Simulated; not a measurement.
Gas-phase reaction in SMILES: C=C(Cl)Cl + 4 [H][H] (H2) -> 2 C (CH4) + 2 Cl (HCl)

Wanted: energy of full hydrogenation (electronic), in kcal/mol. Set-up: no spin-orbit coupling; six Cartesian d functions in 6-31G* and its kin unless marked 5d; dispersion terms only where a functional's name holds one; non-relativistic. Ab initio and DFT rows: single points at B3LYP-D3(BJ) geometries.

```tsv
species	coefficient	E at B3LYP/6-31G*, Eh	E at wB97M-V/def2-TZVPD, Eh
C=C(Cl)Cl	-1	-997.77504	-997.76505
[H][H] (H2)	-4	-1.17549	-1.16077
C (CH4)	+2	-40.51834	-40.49098
Cl (HCl)	+2	-460.79566	-460.79070
```

 1 Eh = 627.5095 kcal/mol.

**Question.** Work the quantity out at each level.

**Answer.** 
- B3LYP/6-31G*: the sum of coefficient times E is -0.15100 Eh, or -94.75 kcal/mol. Result: -94.8 kcal/mol.
- wB97M-V/def2-TZVPD: the sum of coefficient times E is -0.15523 Eh, or -97.41 kcal/mol. Result: -97.4 kcal/mol.
